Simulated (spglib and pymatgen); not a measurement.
Space group P6₃/mmc (No. 194); a = b = 3.3735 Å, c = 11.9870 Å, α = β = 90.00°, γ = 120.00°

| atom | site | symmetry | x | y | z |
|---|---|---|---|---|---|
| Hf | 4f | 3m. | 0.3333 | 0.6667 | 0.0995 |
| C | 2a | -3m. | 0.0000 | 0.0000 | 0.0000 |
| S | 2d | -6m2 | 0.6667 | 0.3333 | 0.2500 |

All C atoms are moved by 0.15 Å along [111], the rest is kept.

Problem. What space group results, and how do the sites split?

Solution. Monoclinic, point group m (order 2, from 24), Pearson symbol mS16. (No energy is implied.) Sites in one of the equivalent settings:

Space group Cc (No. 9); a = 3.3735 Å, b = 5.8431 Å, c = 11.9870 Å, α = 90.00°, β = 90.00°, γ = 90.00°

| atom | site | symmetry | x | y | z |
|---|---|---|---|---|---|
| Hf | 4a | 1 | 0.0000 | 0.6667 | 0.4005 |
| Hf | 4a | 1 | 0.0000 | 0.6667 | 0.0995 |
| C | 4a | 1 | 0.0120 | 0.0000 | 0.0120 |
| S | 4a | 1 | 0.0000 | 0.3333 | 0.2500 |

The structure is the DFT-relaxed one (GGA, GGA+U or r2SCAN) of Materials Project entry mp-13137. Worked out with spglib and pymatgen to 0.01 Å.
